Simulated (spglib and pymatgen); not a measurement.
Space group I4/mmm (No. 139); a = 4.112 Å, b = 4.112 Å, c = 10.525 Å, α = 90.00°, β = 90.00°, γ = 90.00°

```tsv
atom	site	symmetry	x	y	z
Ce	2a	4/mmm	0.0000	0.0000	0.0000
Mn	4d	-4m2	0.0000	0.5000	0.2500
Si	4e	4mm	0.0000	0.0000	0.3854
```

**Question.** Do the factor-group analysis of the Γ-point phonons.

**Answer.** Point group 4/mmm, 5 atoms in the primitive cell, 15 modes. Γ = A1g + B1g + 2Eg + 3A2u + 3Eu. Acoustic: A2u + Eu. IR active: 2A2u + 2Eu. Raman active: A1g + B1g + 2Eg. Silent: none. (Labels as in phonopy's character tables, standard setting.)

The structure is the DFT-relaxed one (GGA, GGA+U or r2SCAN) of Materials Project entry mp-2965. Worked out with spglib and pymatgen to 0.01 Å.
